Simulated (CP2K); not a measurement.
```yaml
crystal:
  lattice:
    - [4.59690, 0.00000, 0.00000]
    - [0.00000, 4.59690, 0.00000]
    - [0.00000, 0.00000, 3.03475]
  atoms:
    - { symbol: Mg, position: [0.00000, 0.00000, 0.01648] }
    - { symbol: Mg, position: [0.50000, 0.50000, 0.50000] }
    - { symbol: F, position: [0.30300, 0.30300, 0.00000] }
    - { symbol: F, position: [0.80300, 0.19700, 0.50000] }
    - { symbol: F, position: [0.19700, 0.80300, 0.50000] }
    - { symbol: F, position: [0.69700, 0.69700, 0.00000] }
```

Level of theory: PBE, GAPW, pob-DZVP-rev2 basis, all electrons, non-relativistic run with CP2K.

The set-up and first iterations of a CP2K log for MgF2 (Cmm2, 6 atoms in the cell):

```
 GLOBAL| Method name                                                        CP2K
 GLOBAL| Project name                                                        scf
 GLOBAL| Run type                                                   ENERGY_FORCE

 TOTAL NUMBERS AND MAXIMUM NUMBERS

  Total number of            - Atomic kinds:                                   2
                             - Atoms:                                          6
                             - Shell sets:                                    38
                             - Shells:                                        38
                             - Primitive Cartesian functions:                 82
                             - Cartesian basis functions:                     92
                             - Spherical basis functions:                     86

  Maximum angular momentum of the orbital basis functions:                     2

   [... lines left out ...]
                        eps_scf:                                        1.00E-06
                        eps_diis:                                       1.00E-01
                        eps_eigval:                                     1.00E-05
                        level_shift [a.u.]:                             0.000000
                        added MOs                                        11    0
                        Mixing method:                            BROYDEN_MIXING
                                                charge density mixing in g-space
                        Smear method:                                FERMI_DIRAC
                        Electronic temperature [K]:                        580.2
                        Electronic temperature [a.u.]:                  1.84E-03
                        Accuracy threshold:                             1.00E-10
                        No outer SCF

 Extrapolation method: initial_guess

 Number of electrons:                                                         60
 Number of occupied orbitals:                                                 30
 Number of molecular orbitals:                                                41

 Number of orbital functions:                                                 86
 Number of independent orbital functions:                                     86
 SCF WAVEFUNCTION OPTIMIZATION

  Step     Update method      Time    Convergence         Total energy    Change
     1 NoMix/Diag. 0.40E+00      -     4.56806769      -798.9373493727 -7.99E+02
     2 Broy./Diag. 0.40E+00      -     0.15453153      -797.8999331181  1.04E+00
     3 Broy./Diag. 0.40E+00      -     0.12812164      -800.1173675619 -2.22E+00
     4 Broy./Diag. 0.40E+00      -     0.14115076      -797.9231514721  2.19E+00
     5 Broy./Diag. 0.40E+00      -     0.11922017      -800.1848875228 -2.26E+00
     6 Broy./Diag. 0.40E+00      -     0.10136415      -798.2587832168  1.93E+00
```

Will this run converge, and how will it end?

The run ended unconverged after 100 iterations. It gives no final result for the task that was set. The log goes on:

```
   [... 90 lines left out ...]
    97 Broy./Diag. 0.40E+00      -     0.00012146      -799.0138919246  1.67E-04
    98 Broy./Diag. 0.40E+00      -     0.00011796      -799.0140994622 -2.08E-04
    99 Broy./Diag. 0.40E+00      -     0.00011490      -799.0139029417  1.97E-04
   100 Broy./Diag. 0.40E+00      -     0.00011000      -799.0141454786 -2.43E-04
  Leaving inner SCF loop after reaching   100 steps.

  Overlap energy of the core charge distribution:               0.00000000000000
  Self energy of the core charge distribution:               -803.38499837578502
  Core Hamiltonian energy:                                    -60.17894724080509
  Hartree energy:                                              78.90498513161494
  Exchange-correlation energy:                                -23.77195273724137

  GAPW| Exc from hard and soft atomic rho1:                   -50.83533898417208
  GAPW| local Eh = 1 center integrals:                         60.25210672774082
  Electronic entropic energy:                                  -0.00000000000000
  Fermi energy:                                                 0.20824282806604

  Total energy:                                              -799.01414547864772
  Total energy (extrapolated to T->0):                       -799.01414547864772

   [... lines left out ...]
 * /| |                                                                        *
 * / \                                                            qs_scf.F:702 *
 *******************************************************************************

 ===== Routine Calling Stack =====

            4 scf_env_do_scf
            3 qs_energies
            2 qs_forces
            1 CP2K
Abort(1) on node 0 (rank 0 in comm 0): application called MPI_Abort(MPI_COMM_WORLD, 1) - process 0
```

The starting cell has typed, rounded lattice constants, without a prior relaxation at this level. Its lattice was rescaled by up to half a per cent. One atom was moved a little off its site on purpose. Values carry the incompleteness of an atom-centred basis.

The run was DFT PBE, GAPW, pob-DZVP-rev2 basis, all electrons, non-relativistic. Main settings of its input:

| setting | value |
|---|---|
| CUTOFF | 400 Ry |
| REL_CUTOFF | 50 Ry |
| SMEAR/METHOD | FERMI_DIRAC |
| ELECTRONIC_TEMPERATURE | 580.23 K |
| KPOINTS/SCHEME | MACDONALD 2 2 3 0.25 0.25 0 |
| XC_FUNCTIONAL | PBE |
| Mg/BASIS_SET | pob-DZVP-rev2 |
| Mg/POTENTIAL | ALL |
| F/BASIS_SET | pob-DZVP-rev2 |
| F/POTENTIAL | ALL |
| METHOD | GAPW |
| EPS_DEFAULT | 1e-11 |
